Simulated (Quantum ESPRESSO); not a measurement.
# Worked example: self-consistent single point of Mg₆SiMo (Amm2, 8 atoms in the cell) in Quantum ESPRESSO

Computed with PBEsol, GBRV 1.5 ultrasoft (PBESOL) pseudopotentials (plane waves; Quantum ESPRESSO 7.5).

Input as run:

```fortran
&control
 calculation = 'scf',
 prefix = 'Mg6SiMo',
 outdir = './out',
 pseudo_dir = './',
 verbosity = 'high',
 tprnfor = .true.,
 tstress = .true.,
/
&system
 ibrav = 0,
 nat = 8,
 ntyp = 3,
 ecutwfc = 40,
 ecutrho = 320,
 occupations = 'smearing',
 smearing = 'fermi-dirac',
 degauss = 0.0036749,
/
&electrons
 conv_thr = 1.0d-10,
/
ATOMIC_SPECIES
Mg    24.3050  mg_pbesol_v1.4.uspp.F.UPF
Si    28.0850  si_pbesol_v1.uspp.F.UPF
Mo    95.9500  mo_pbesol_v1.uspp.F.UPF
ATOMIC_POSITIONS angstrom
Mg    0.0000000000   -1.4685706794    6.1624170470
Mg    0.0000000000    1.4685706794    6.1624170470
Mg    0.0000000000    0.0000000000    3.4987444470
Mg    2.3896850000   -1.5558609878    4.3776515360
Mg    2.3896850000    1.5558609878    4.3776515360
Mg    2.3896850000    0.0000000000    1.7480613610
Si    0.0000000000    0.0000000000    8.5020444370
Mo    2.3896850000    0.0000000000    7.1187174580
K_POINTS automatic
5 5 5  0 0 0
CELL_PARAMETERS angstrom
   4.7793700000     0.0000000000     0.0000000000
   0.0000000000     3.0606700000     5.2434500000
   0.0000000000    -3.0606700000     5.2434500000
```

Output, abridged:

```
     Message from routine setup:
     using ibrav=0 with symmetry is DISCOURAGED, use correct ibrav instead
     G-vector sticks info
     --------------------
     sticks:   dense  smooth     PW     G-vecs:    dense   smooth      PW
     Sum        2639    1327    383               100115    35357    5611

     bravais-lattice index     =            0
     lattice parameter (alat)  =       9.0317  a.u.
     unit-cell volume          =    1035.2158 (a.u.)^3
     number of atoms/cell      =            8
     number of atomic types    =            3
     number of electrons       =        78.00
     number of Kohn-Sham states=           47
     kinetic-energy cutoff     =      40.0000  Ry
     charge density cutoff     =     320.0000  Ry
     scf convergence threshold =      1.0E-10
     mixing beta               =       0.7000
     number of iterations used =            8  plain     mixing
     Exchange-correlation= SLA  PW   PSX  PSC
                           (   1   4  10   8   0   0   0)

     crystal axes: (cart. coord. in units of alat)
               a(1) = (   1.000000   0.000000   0.000000 )
               a(2) = (   0.000000   0.640392   1.097101 )
               a(3) = (   0.000000  -0.640392   1.097101 )

     reciprocal axes: (cart. coord. in units 2 pi/alat)
               b(1) = (  1.000000  0.000000 -0.000000 )
               b(2) = ( -0.000000  0.780772  0.455747 )
               b(3) = (  0.000000 -0.780772  0.455747 )

     ./mg_pbesol_v1.4.uspp.F.UPF
     Pseudo is Ultrasoft, Zval = 10.0
     Using radial grid of  821 points,  7 beta functions with:
     Q(r) pseudized with  8 coefficients,  rinner =    1.200   1.200   1.200
                                                       1.200   1.200

     ./si_pbesol_v1.uspp.F.UPF
     Pseudo is Ultrasoft + core correction, Zval =  4.0
     Using radial grid of  899 points,  6 beta functions with:
   [... lines left out ...]
         1        Mg     tau(   1) = (  0.0000000  0.3477200  0.8275400  )
         2        Mg     tau(   2) = (  0.0000000  0.8275400  0.3477200  )
         3        Mg     tau(   3) = (  0.0000000  0.3336300  0.3336300  )
         4        Mg     tau(   4) = (  0.5000000  0.1632700  0.6716100  )
         5        Mg     tau(   5) = (  0.5000000  0.6716100  0.1632700  )
         6        Mg     tau(   6) = (  0.5000000  0.1666900  0.1666900  )
         7        Si     tau(   7) = (  0.0000000  0.8107300  0.8107300  )
         8        Mo     tau(   8) = (  0.5000000  0.6788200  0.6788200  )

     number of k points=    27  Fermi-Dirac smearing, width (Ry)=  0.0037
                       cart. coord. in units 2pi/alat
        k(    1) = (   0.0000000   0.0000000   0.0000000), wk =   0.0160000
        k(    2) = (   0.0000000  -0.1561544   0.0911493), wk =   0.0640000
        k(    3) = (   0.0000000  -0.3123087   0.1822987), wk =   0.0640000
   [... 24 lines left out ...]

     Dense  grid:   100115 G-vectors     FFT dimensions: (  54,  72,  72)

     Smooth grid:    35357 G-vectors     FFT dimensions: (  40,  48,  48)

     Initial potential from superposition of free atoms

     starting charge      76.1970, renormalised to      78.0000
     Self-consistent Calculation

     iteration #  1     ecut=    40.00 Ry     beta= 0.70
     Davidson diagonalization with overlap

---- Real-time Memory Report at c_bands before calling an iterative solver
           402 MiB given to the printing process from OS
           161 MiB allocation reported by mallinfo(arena+hblkhd)
------------------
     ethr =  1.00E-02,  avg # of iterations =  5.6

     total energy              =    -899.22113540 Ry
     estimated scf accuracy    <       0.83421024 Ry

     iteration #  2     ecut=    40.00 Ry     beta= 0.70
     Davidson diagonalization with overlap

---- Real-time Memory Report at c_bands before calling an iterative solver
           515 MiB given to the printing process from OS
           202 MiB allocation reported by mallinfo(arena+hblkhd)
------------------
     ethr =  1.07E-03,  avg # of iterations =  2.6

     total energy              =    -899.17186117 Ry
     estimated scf accuracy    <       0.97559700 Ry

     iteration #  3     ecut=    40.00 Ry     beta= 0.70
   [... lines left out ...]
------------------
     ethr =  1.07E-03,  avg # of iterations =  3.4

     total energy              =    -899.13598469 Ry
     estimated scf accuracy    <       3.56593740 Ry

   [... 8 blocks of this kind left out ...]

     iteration # 12     ecut=    40.00 Ry     beta= 0.70
     Davidson diagonalization with overlap

---- Real-time Memory Report at c_bands before calling an iterative solver
           537 MiB given to the printing process from OS
           210 MiB allocation reported by mallinfo(arena+hblkhd)
------------------
     ethr =  1.92E-12,  avg # of iterations =  3.4

     total energy              =    -899.49979759 Ry
     estimated scf accuracy    <          1.8E-10 Ry

     iteration # 13     ecut=    40.00 Ry     beta= 0.70
     Davidson diagonalization with overlap

---- Real-time Memory Report at c_bands before calling an iterative solver
           539 MiB given to the printing process from OS
           210 MiB allocation reported by mallinfo(arena+hblkhd)
------------------
     ethr =  2.32E-13,  avg # of iterations =  2.9
     End of self-consistent calculation

          k = 0.0000 0.0000 0.0000 (  4407 PWs)   bands (ev):

   -67.8043 -67.3633 -67.3614 -67.2320 -67.2299 -67.1308 -52.4673 -34.7766
   -34.7709 -34.7661 -34.3667 -34.3498 -34.3476 -34.3439 -34.2902 -34.2806
   -34.2301 -34.2177 -34.2102 -34.1897 -34.1796 -34.1725 -34.1232 -34.1163
   -34.0565 -26.5937 -26.5883 -26.5349  -0.8586   2.9546   4.3606   4.4459
     5.4333   5.5016   5.7404   5.8226   6.9071   7.0026   7.1597   8.2985
     8.3647   9.4704  10.5512  11.1734  11.2749  11.3404  11.3512

     occupation numbers
     1.0000   1.0000   1.0000   1.0000   1.0000   1.0000   1.0000   1.0000
     1.0000   1.0000   1.0000   1.0000   1.0000   1.0000   1.0000   1.0000
     1.0000   1.0000   1.0000   1.0000   1.0000   1.0000   1.0000   1.0000
     1.0000   1.0000   1.0000   1.0000   1.0000   1.0000   1.0000   1.0000
     1.0000   1.0000   1.0000   1.0000   1.0000   1.0000   1.0000   0.0001
     0.0000   0.0000   0.0000   0.0000   0.0000   0.0000   0.0000

          k = 0.0000-0.1562 0.0911 (  4437 PWs)   bands (ev):

   -67.8043 -67.3631 -67.3616 -67.2319 -67.2300 -67.1308 -52.4673 -34.7766
   -34.7708 -34.7661 -34.3643 -34.3497 -34.3478 -34.3457 -34.2893 -34.2816
   -34.2286 -34.2183 -34.2093 -34.1917 -34.1790 -34.1731 -34.1235 -34.1163
   -34.0566 -26.5940 -26.5884 -26.5349  -0.7210   2.4964   3.9159   4.4269
     5.2404   5.5323   6.0347   6.8068   6.8485   7.3176   7.4070   8.1941
     8.6937   9.3711   9.9461  10.4654  10.8467  11.4100  11.5007

     occupation numbers
     1.0000   1.0000   1.0000   1.0000   1.0000   1.0000   1.0000   1.0000
     1.0000   1.0000   1.0000   1.0000   1.0000   1.0000   1.0000   1.0000
     1.0000   1.0000   1.0000   1.0000   1.0000   1.0000   1.0000   1.0000
     1.0000   1.0000   1.0000   1.0000   1.0000   1.0000   1.0000   1.0000
     1.0000   1.0000   1.0000   1.0000   1.0000   1.0000   0.9998   0.0009
     0.0000   0.0000   0.0000   0.0000   0.0000   0.0000   0.0000

   [... 25 blocks of this kind left out ...]

     the Fermi energy is     7.8429 ev

!    total energy              =    -899.49979759 Ry
   [... lines left out ...]

     The total energy is F=E-TS. E is the sum of the following terms:
     one-electron contribution =    -653.43656949 Ry
     hartree contribution      =     323.37948819 Ry
     xc contribution           =    -123.16936361 Ry
     ewald contribution        =    -446.27007745 Ry

     convergence has been achieved in  13 iterations

     Forces acting on atoms (cartesian axes, Ry/au):

     atom    1 type  1   force =     0.00000000    0.00127280   -0.00050693
     atom    2 type  1   force =     0.00000000   -0.00127280   -0.00050693
     atom    3 type  1   force =     0.00000000    0.00000000   -0.00079939
     atom    4 type  1   force =     0.00000000   -0.00042195    0.00102487
     atom    5 type  1   force =     0.00000000    0.00042195    0.00102487
     atom    6 type  1   force =     0.00000000    0.00000000    0.00202077
     atom    7 type  2   force =     0.00000000    0.00000000   -0.01000749
     atom    8 type  3   force =     0.00000000    0.00000000    0.00775022

     Total force =     0.013082     Total SCF correction =     0.000041

          total   stress  (Ry/bohr**3)                   (kbar)     P=      -16.51
  -0.00010976   0.00000000   0.00000000          -16.15        0.00        0.00
   0.00000000  -0.00011412   0.00000000            0.00      -16.79        0.00
   0.00000000   0.00000000  -0.00011281            0.00        0.00      -16.59

   JOB DONE.
```

The run converged in 13 iterations.

The starting cell comes from a database of computed structures (which also holds hypothetical and non-ambient phases and stackings), without a prior relaxation at this level. Spin polarisation is off.

Cost on one core of a shared machine: roughly 4 min.
